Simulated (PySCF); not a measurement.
Gas-phase reaction: 2 H3SiNH2 + HSiNH2 → 2 NH2 + trisilylamine

Method: PySCF energies plus ideal-gas RRHO corrections (1 bar). † marks an energy on the PBE0/def2-TZVP geometry and frequencies. MP2 freezes the core. Open shells (unrestricted): NH2 (multiplicity 2); the rest are closed-shell singlets. B3LYP is the form with VWN-RPA correlation. H3SiNH2, HSiNH2: computed as isolated molecules; such fragments, hydroxides, amides, oligomers or adducts are transient or little studied in the gas. MP2 isn't extrapolated to the basis-set limit.

HF/def2-TZVP† gives ΔH°(298 K) = 113 kJ.

What do ωB97M-V/def2-TZVP†, MP2/def2-TZVPP†, B3LYP/def2-TZVP† give?

ωB97M-V/def2-TZVP†: 283 kJ; MP2/def2-TZVPP†: 286 kJ; B3LYP/def2-TZVP†: 277 kJ. For scale, ΔH°(298 K) is 113 kJ at this level, 283 kJ at ωB97M-V/def2-TZVP†, and runs from 102 to 370 kJ over the 17 levels computed.
